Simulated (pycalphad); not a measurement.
**Effect of Ta content in Ti-Ta**

Computed with pycalphad from the COST 507 light-alloy database (1999), at 1 atm. These are 1990s assessments: newer ones move some temperatures and phases. Amounts are mole fractions of atoms. Kinetics are ignored, which matters at the lower temperatures.

```csv
alloy,liquidus (°C),first solid,solidus (°C),phases at 627 °C
Ti-55.22Ta (wt.%),1951,bcc,1851,"bcc 0.61, hcp 0.39"
Ti-68.85Ta (wt.%),2090,bcc,1944,"bcc 0.96, hcp 0.04"
Ti-78.55Ta (wt.%),2242,bcc,2053,bcc 1.00
Ti-91.41Ta (wt.%),2599,bcc,2362,bcc 1.00
```
